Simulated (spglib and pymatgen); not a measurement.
Rb₂ZnP₄H₈O₁₆: a form to analyse

Space group P-1 (No. 2); a = 7.0519 Å, b = 7.4816 Å, c = 7.7848 Å, α = 82.44°, β = 72.01°, γ = 86.68°

```json
[
 {"atom": "Rb", "site": "2i", "symmetry": "1", "x": "0.4037", "y": "0.2821", "z": "0.2111"},
 {"atom": "Zn", "site": "1c", "symmetry": "-1", "x": "0.0000", "y": "0.5000", "z": "0.0000"},
 {"atom": "H", "site": "2i", "symmetry": "1", "x": "0.5775", "y": "0.2621", "z": "0.5887"},
 {"atom": "H", "site": "2i", "symmetry": "1", "x": "0.2298", "y": "0.9692", "z": "0.0412"},
 {"atom": "H", "site": "2i", "symmetry": "1", "x": "0.1166", "y": "0.6917", "z": "0.6488"},
 {"atom": "H", "site": "2i", "symmetry": "1", "x": "0.8853", "y": "0.1766", "z": "0.2049"},
 {"atom": "P", "site": "2i", "symmetry": "1", "x": "0.2606", "y": "0.1989", "z": "0.7493"},
 {"atom": "P", "site": "2i", "symmetry": "1", "x": "0.1508", "y": "0.7409", "z": "0.2592"},
 {"atom": "O", "site": "2i", "symmetry": "1", "x": "0.2543", "y": "0.3465", "z": "0.8668"},
 {"atom": "O", "site": "2i", "symmetry": "1", "x": "0.4474", "y": "0.2118", "z": "0.5758"},
 {"atom": "O", "site": "2i", "symmetry": "1", "x": "0.2353", "y": "0.0067", "z": "0.8472"},
 {"atom": "O", "site": "2i", "symmetry": "1", "x": "0.0876", "y": "0.2342", "z": "0.6491"},
 {"atom": "O", "site": "2i", "symmetry": "1", "x": "0.1908", "y": "0.6178", "z": "0.1115"},
 {"atom": "O", "site": "2i", "symmetry": "1", "x": "0.2290", "y": "0.6748", "z": "0.4180"},
 {"atom": "O", "site": "2i", "symmetry": "1", "x": "0.2344", "y": "0.9344", "z": "0.1745"},
 {"atom": "O", "site": "2i", "symmetry": "1", "x": "0.9480", "y": "0.2854", "z": "0.2229"}
]
```

Problem. Which lines does a powder of this crystal give with Mo Kα radiation (λ = 0.71073 Å)?

Solution. Simulated powder pattern, Mo Kα, λ = 0.71073 Å (kinematic, ideal powder, no thermal factors, no anomalous dispersion; the 30 strongest lines at most, above 1 %, up to 2θ = 45°):

```tsv
2θ (°)	d (Å)	I/Imax (%)	hkl
5.49	7.415	29	(010)
5.54	7.351	74	(001)
8.12	5.020	45	(110)
8.26	4.934	26	(0 -1 1)
8.30	4.912	26	(111)
9.27	4.398	27	(1 -1 1)
9.39	4.340	26	(-1 0 1)
11.00	3.708	87	(020)
11.10	3.676	66	(002)
11.16	3.653	89	(1 1 -1)
11.71	3.482	46	(021)
11.78	3.462	42	(012)
12.30	3.317	20	(121)
12.58	3.243	63	(211)
12.67	3.220	22	(1 -2 0)
12.86	3.174	48	(1 -1 2)
13.45	3.034	100	(2 -1 0)
13.62	2.996	18	(1 -2 1)
14.23	2.869	55	(212)
14.68	2.782	53	(022)
15.39	2.654	46	(2 -1 2)
15.68	2.605	48	(-2 1 1)
15.91	2.567	20	(103)
16.57	2.467	39	(0 -2 2)
17.18	2.379	29	(131)
19.40	2.109	32	(223)
20.39	2.007	18	(230)
20.70	1.978	31	(303)+(-3 0 1)
21.04	1.946	23	(0 -3 2)+(2 -3 1)
24.42	1.681	19	(-2 3 2)
```

Coordinates from mp-1202964 of the Materials Project (computed, not measured). Worked out with spglib and pymatgen to 0.01 Å.
